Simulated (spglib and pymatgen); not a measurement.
```yaml
crystal:
  lattice:
    - [8.11110, -2.17206, 0.00000]
    - [8.11110, 2.17206, 0.00000]
    - [-3.75657, 0.00000, 8.15113]
  atoms:
    - { symbol: Rb, position: [0.13454, 0.13454, 0.04451] }
    - { symbol: Rb, position: [0.86546, 0.86546, 0.95549] }
    - { symbol: Ag, position: [0.59839, 0.59839, 0.65363] }
    - { symbol: Ag, position: [0.40161, 0.40161, 0.34637] }
    - { symbol: Ag, position: [0.68738, 0.68738, 0.41680] }
    - { symbol: Ag, position: [0.31262, 0.31262, 0.58320] }
    - { symbol: Ag, position: [0.05729, 0.05729, 0.39978] }
    - { symbol: Ag, position: [0.94271, 0.94271, 0.60022] }
    - { symbol: S, position: [0.19683, 0.19683, 0.69698] }
    - { symbol: S, position: [0.80317, 0.80317, 0.30302] }
    - { symbol: S, position: [0.51745, 0.51745, 0.22529] }
    - { symbol: S, position: [0.48255, 0.48255, 0.77471] }
```

Write the same structure as an XYZ file.


```xyz
12
Lattice="8.1111 -2.1721 0.0000 8.1111 2.1721 0.0000 -3.7566 0.0000 8.1511" Properties=species:S:1:pos:R:3 pbc="T T T"
Rb     2.0153     0.0000     0.3628
Rb    10.4503     0.0000     7.7883
Ag     7.2518     0.0000     5.3278
Ag     5.2138     0.0000     2.8233
Ag     9.5851     0.0000     3.3974
Ag     2.8806     0.0000     4.7537
Ag    -0.5724     0.0000     3.2587
Ag    13.0381     0.0000     4.8925
S      0.5748     0.0000     5.6812
S     11.8909     0.0000     2.4700
S      7.5479     0.0000     1.8364
S      4.9178     0.0000     6.3148
```

Structure: Materials Project mp-1205335, relaxed with DFT. (spglib and pymatgen; tolerance 0.01 Å.)
